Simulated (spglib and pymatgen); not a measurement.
Film: Na3VSO3, R3c, hexagonal axes (No. 161), a = b = 8.6648 Å, c = 12.3765 Å, α = β = 90.00°, γ = 120.00°.

Substrate: Ge, Fd-3m, origin choice 1 (No. 227), a = b = c = 5.6749 Å, α = β = γ = 90.00°; face (001).

Question: Find a small coincidence cell for low-index faces of Na3VSO3 on Ge (001), and its misfit.

Answer: One answer among several that fit: lattice matching after Zur and McGill, cells up to 250 Å², about 3 % in length and 1 % in angle, strain as put on the film; geometry alone, chemistry at the interface ignored.

| film face | film meshes | substrate meshes | area (Å²) | side 1 (Å) | side 2 (Å) | angle (°) | strain 1 (%) | strain 2 (%) |
|---|---|---|---|---|---|---|---|---|
| (001) | none | – | – | – | – | – | – | – |
| (100) | none | – | – | – | – | – | – | – |
| (110) | 4 | 15 | 241.5 | 12.04 | 20.46 | 78.7 | -2.7 | +0.1 |
| (012) | none | – | – | – | – | – | – | – |

Ge: The structure is the DFT-relaxed one (GGA, GGA+U or r2SCAN) of Materials Project entry mp-32.

Coordinates from mp-559500 of the Materials Project (computed, not measured). Worked out with spglib and pymatgen to 0.01 Å.
